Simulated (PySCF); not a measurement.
Gas-phase reaction: 5 GaH3 + 2 CCl2 ⇌ 4 GaH2Cl + GaH(CH3)2

Method: PySCF energies plus ideal-gas RRHO corrections (1 bar). † marks an energy on the PBE0/def2-TZVP geometry and frequencies; other levels use their own. MP2 and CCSD(T) freeze the core. 6-31G* has spherical d functions here. All species are closed-shell singlets. B3LYP is the form with VWN-RPA correlation. Ga: all electrons, no relativistic terms. Methyl groups turn as free rotors in GaH(CH3)2. GaH3, GaH2Cl, GaH(CH3)2: computed as isolated molecules; such fragments, hydroxides, amides, oligomers or adducts are transient or little studied in the gas. MP2 isn't extrapolated to the basis-set limit; its ΔH°(298 K) is -1491.9 kJ in def2-SVP and -1470.2 kJ in def2-TZVPP. CCSD(T) isn't extrapolated to the basis-set limit; its ΔH°(298 K) is -1411.3 kJ in def2-SVP and -1394.1 kJ in def2-TZVPP. The harmonic model lacks anharmonicity and excited electronic states, which grow with temperature; levels with a mode under 35 cm⁻¹ are left out. Warning, large T1 diagnostic: CCl2 (CCSD(T)/def2-TZVPP†).

ΔH° and ΔS° at 298 K: B3LYP/6-31G* -1375 kJ, -244 J/K; BLYP/def2-TZVP† -1285 kJ, -243 J/K; CCSD(T)/def2-TZVPP† -1394 kJ, -243 J/K; MP2/def2-SVP† -1492 kJ, -243 J/K; PBE/def2-SVP -1377 kJ, -244 J/K; PBE/def2-TZVP† -1336 kJ, -243 J/K.

With the heat capacities included, give log10 K (1 bar) at 800, 1000, 1400, 2000, 2500 K from B3LYP/6-31G*, BLYP/def2-TZVP†, CCSD(T)/def2-TZVPP†, MP2/def2-SVP†, PBE/def2-SVP, PBE/def2-TZVP†.


```json
[
 {"T (K)": "800", "B3LYP/6-31G*": "76.8", "BLYP/def2-TZVP†": "71.0", "CCSD(T)/def2-TZVPP†": "78.2", "MP2/def2-SVP†": "84.6", "PBE/def2-SVP": "77.0", "PBE/def2-TZVP†": "74.4"},
 {"T (K)": "1000", "B3LYP/6-31G*": "58.8", "BLYP/def2-TZVP†": "54.2", "CCSD(T)/def2-TZVPP†": "59.9", "MP2/def2-SVP†": "65.0", "PBE/def2-SVP": "59.0", "PBE/def2-TZVP†": "56.9"},
 {"T (K)": "1400", "B3LYP/6-31G*": "38.2", "BLYP/def2-TZVP†": "35.0", "CCSD(T)/def2-TZVPP†": "39.1", "MP2/def2-SVP†": "42.7", "PBE/def2-SVP": "38.4", "PBE/def2-TZVP†": "36.9"},
 {"T (K)": "2000", "B3LYP/6-31G*": "22.8", "BLYP/def2-TZVP†": "20.6", "CCSD(T)/def2-TZVPP†": "23.5", "MP2/def2-SVP†": "26.0", "PBE/def2-SVP": "23.0", "PBE/def2-TZVP†": "21.9"},
 {"T (K)": "2500", "B3LYP/6-31G*": "15.6", "BLYP/def2-TZVP†": "13.9", "CCSD(T)/def2-TZVPP†": "16.2", "MP2/def2-SVP†": "18.3", "PBE/def2-SVP": "15.8", "PBE/def2-TZVP†": "15.0"}
]
```
